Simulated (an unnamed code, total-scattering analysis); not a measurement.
**Worked example: from partials to totals in amorphous 79In2O3-21Ga2O3 (mol %)**

A simulated model of amorphous 79In2O3-21Ga2O3 (mol %) at 300 K, fixed volume (mean pressure 0.6 GPa), from ab initio molecular dynamics with the unnamed code (PBE, plane waves, PAW set soft_1, Langevin thermostat, no spin, fixed volume). The average runs over 1.70 ps of 70 atoms, so shells between rare elements are rough. Mean temperature 342 K, largest m.s.d. 0.19 Å², energy drift -6 meV an atom (last third less first, no steady trend), Langevin friction 2 ps⁻¹; the first quarter of the run is discarded. Preparation: atoms packed at random with minimum distances, then 1.5 ps at 2600 K, 1.6 ps at 1610 K and 1.8 ps at 860 K with a cheaper basis and a friction of 10 ps⁻¹ (mean temperature of the first stage 2676 K), too short to forget the start in full. So short a stretch relaxes bonds and nearest shells but still remembers its start. It is rigid on the time of the run. A cell quenched within picoseconds keeps more over- and under-coordinated atoms than a real glass or film, so this is a model of such a quench. Atom fractions Ga 0.0857, In 0.3143, O 0.6000; masses Ga 69.723, In 114.818, O 15.999 u; density 6.0989 g/cm³; coherent lengths Ga 7.288, In 4.065, O 5.8037 fm. Faber–Ziman partials at a few Q:

| Q (Å⁻¹) | S In–In | S O–O | S In–O | S Ga–In | S Ga–O | S Ga–Ga |
| --- | --- | --- | --- | --- | --- | --- |
| 1.40 | -1.266 | -0.535 | 1.042 | -0.905 | 1.410 | -1.624 |
| 2.60 | 0.433 | 2.581 | 0.664 | 1.013 | -0.669 | 1.477 |
| 3.90 | 1.748 | 0.861 | 1.715 | 1.640 | 1.779 | 1.306 |

The pair function g(InO), r in Å, every 0.06 Å up to its first minimum: 1.95 0.24, 2.01 1.84, 2.07 4.95, 2.13 6.97, 2.19 6.38, 2.25 4.88, 2.31 3.02, 2.37 1.93, 2.43 1.21, 2.49 0.78, 2.55 0.45, 2.61 0.37, 2.67 0.36, 2.73 0.28, 2.79 0.29, 2.85 0.26.

**Tasks.** (a) The number density. (b) The neutron weights. (c) The neutron S(Q) at the listed Q. (d) The number of O around In.

(a) The mean mass is 0.0857×69.723 + 0.3143×114.818 + 0.6000×15.999 = 51.662 u, so ρ₀ = 6.0989/(51.662 × 1.66054) = 0.07109 Å⁻³.

(b) ⟨b⟩ = 0.0857×7.288 + 0.3143×4.065 + 0.6000×5.8037 = 5.384 fm. The weight of a pair is ci cj bi bj (2 − δij)/⟨b⟩²: In–In 0.056, O–O 0.418, In–O 0.307, Ga–In 0.055, Ga–O 0.150, Ga–Ga 0.013; they sum to 1.000.

(c) S = 1 + Σ w (Sij − 1). At 1.40 Å⁻¹: 1 − 0.128 − 0.642 + 0.013 − 0.105 + 0.062 − 0.035 = 0.165; Ga–O pushes up most; O–O pulls down most. At 2.60 Å⁻¹: 1 − 0.032 + 0.661 − 0.103 + 0.001 − 0.250 + 0.006 = 1.283; O–O pushes up most; Ga–O pulls down most. At 3.90 Å⁻¹: 1 + 0.042 − 0.058 + 0.219 + 0.035 + 0.117 + 0.004 = 1.359; In–O pushes up most; O–O pulls down most.

(d) n = 4πρ₀ c(O) Σ r² g Δr. The sum Σ r² g over the listed points is 169.9 Å², so n = 4π × 0.07109 × 0.6000 × 169.9 × 0.06 = 5.46; counting pairs in the frames up to 2.90 Å gives 5.50; the coarse grid accounts for the difference. By balance, each O has n c(In)/c(O) = 2.86 In.

Wall times in the study that this comes from, which may hold more runs than are used here (unnamed code, PBE, In11Ga3O21, 70 atoms, k-mesh 1×1×1), all on 1 × NVIDIA GB200 (shared by up to 3 runs) with 16 threads of Arm Neoverse V2, shared host:

| run | cutoff | wall time |
| --- | --- | --- |
| dynamics of 751 steps | 300 eV | 4.3 min |
| dynamics of 799 steps | 300 eV | 3.7 min |
| dynamics of 900 steps | 300 eV | 3.8 min |
| dynamics of 1500 steps | 420 eV | 7.3 min |
